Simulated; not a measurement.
```
CrGe2
1.0
   -1.61550     1.61550     4.03180
    1.61550    -1.61550     4.03180
    1.61550     1.61550    -4.03180
Cr Ge
1 2
Direct
  0.00000   0.00000   0.00000
  0.34051   0.34051   0.00000
  0.65949   0.65949   0.00000
```

Question: Compute the reciprocal basis b1, b2, b3 (a_i·b_j = 2π δ_ij).

Answer: rows in 1/Å:
```
0.0000  1.9447  0.7792
1.9447  0.0000  0.7792
1.9447  1.9447  0.0000
```

Zone volume 5.893 Å⁻³.

Question: Reduce the Γ-centred 10×10×10 Monkhorst–Pack mesh by symmetry and time reversal: how many points are left?

Answer: 102 of 1000.

Relaxed structure: PBE, not spin-polarised, no dispersion term. The cell is a decorated prototype, which may or may not be a known phase. Analysis: spglib and pymatgen, 0.01 Å.
